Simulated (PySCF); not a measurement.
Gas-phase reaction: B2O3 + 2 O2 + 2 NH3 ⇌ 2 B(OH)3 + N2O

Method: PySCF energies plus ideal-gas RRHO corrections (1 bar). † marks an energy on the PBE0/def2-TZVP geometry and frequencies; other levels use their own. MP2 freezes the core. 6-31G* has spherical d functions here. Open shells (unrestricted): O2 (multiplicity 3); the rest are closed-shell singlets. B3LYP is the form with VWN-RPA correlation. MP2 isn't extrapolated to the basis-set limit; its ΔH°(298 K) is -1002.8 kJ in def2-SVP and -1043.8 kJ in def2-TZVPP. The harmonic model lacks anharmonicity and excited electronic states, which grow with temperature; levels with a mode under 35 cm⁻¹ are left out. Internal rotation in B(OH)3 is treated as a harmonic vibration of one conformer, which makes the entropy rough. Soft modes under 120 cm⁻¹ make the harmonic entropy rough for B2O3.

| level | ΔE electronic, kJ | ΔH°(298 K), kJ | ΔS°(298 K), J/K | ΔG°(1800 K), kJ |
|---|---|---|---|---|
| B3LYP/6-31G* | -888 | -868 | -322 | -317 |
| B3LYP/def2-TZVP† | -939 | -916 | -320 | -367 |
| BLYP/def2-TZVP† | -899 | -876 | -320 | -327 |
| HF/def2-TZVP† | -846 | -823 | -320 | -274 |
| MP2/def2-SVP† | -1026 | -1003 | -320 | -453 |
| ωB97X-V/def2-TZVP† | -965 | -942 | -320 | -392 |
ΔH° is lowest at MP2/def2-SVP† and highest at HF/def2-TZVP†. No reference value is set beside these.
